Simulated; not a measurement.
Rows from a G0W0 calculation on NaGeCl3 (cubic perovskite) (Pm-3m) (G0W0 on PBEsol, plane waves, PAW; 4×4×4 mesh, 403 empty bands, screening to 120 eV), in eV. Spin-orbit coupling is left out.

```
row      Σx     Σc     Vxc     Z
  A   -8.82  -3.80  -12.95  0.72
  B  -21.22   3.48  -16.96  0.68
  C  -19.09   0.51  -18.36  0.71
```

Question: Which rows are filled states and which are empty ones, and how can one tell?

Filled: B and C. Empty: A. The sign of Σc tells: for a filled state bare exchange, which holds its interaction with itself, lies below Vxc (Σx − Vxc is -0.7 eV or lower here) and screening gives part back as a positive Σc. For an empty state Σx lies above Vxc (+4.1 eV or more) and the Coulomb hole leaves Σc negative.

Cost of the run (G0W0, PBEsol, NaGeCl3, 5 atoms, k-mesh 4×4×4, cutoff 420 eV, 403 empty bands, screening cutoff 120 eV, contour deformation): 2.2 min of wall time on 4 threads of Arm Neoverse V1, shared host.

[Paths, hosts, dates, memory and timing lines, banners, echoed tables and standing remarks are left out of the program output.]

[Logs are printed without paths, hosts, clocks, repeated set-up lines and the standing remarks that a program may print on its own settings, such as how far it seeks lower states.]

[Runs of the session that timed out or met a known fault of the program may be left out.]

[Cells called generated may have been cut or substituted from an entry of the Crystallography Open Database or the Materials Project.]

[Hosts, paths, dates, database ids (printed as entryN), source tags and the programs' standing remarks are cut or masked in the printed files.]
